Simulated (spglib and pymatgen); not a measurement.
**CeInPt structure problem**

Space group P-62m (No. 189); a = 7.7512 Å, b = 7.7512 Å, c = 4.0146 Å, α = 90.00°, β = 90.00°, γ = 120.00°

```
atom  site  symmetry       x       y       z
----  ----  --------  ------  ------  ------
Ce      3g       m2m  0.5865  0.5865  0.5000
In      3f       m2m  0.2514  0.2514  0.0000
Pt      1b      -62m  0.0000  0.0000  0.5000
Pt      2c      -6..  0.3333  0.6667  0.0000
```

Problem. Which reflections appear in the electron diffraction pattern down [210]?

Solution. one of each Friedel pair, out to 0.81 1/Å (kinematic intensities, thin crystal, no double diffraction; above 0.5 % of the strongest):

| hkl | g (1/Å) | d (Å) | I (%) |
|---|---|---|---|
| 1 -2 0 | 0.258 | 3.876 | 2.2 |
| 1 -2 1 | 0.359 | 2.788 | 35 |
| 1 -2 -1 | 0.359 | 2.788 | 35 |
| 002 | 0.498 | 2.007 | 100 |
| 2 -4 0 | 0.516 | 1.938 | 10 |
| 1 -2 2 | 0.561 | 1.782 | 1.4 |
| 1 -2 -2 | 0.561 | 1.782 | 1.4 |
| 2 -4 1 | 0.573 | 1.745 | 1.0 |
| 2 -4 -1 | 0.573 | 1.745 | 1.0 |
| 2 -4 2 | 0.717 | 1.394 | 5.6 |
| 2 -4 -2 | 0.717 | 1.394 | 5.6 |
| 3 -6 0 | 0.774 | 1.292 | 8.1 |
| 1 -2 3 | 0.791 | 1.265 | 7.7 |
| 1 -2 -3 | 0.791 | 1.265 | 7.7 |
| 3 -6 1 | 0.813 | 1.230 | 0.7 |
| 3 -6 -1 | 0.813 | 1.230 | 0.7 |

The structure is the DFT-relaxed one (GGA, GGA+U or r2SCAN) of Materials Project entry mp-640922. By spglib and pymatgen, symprec 0.01 Å.
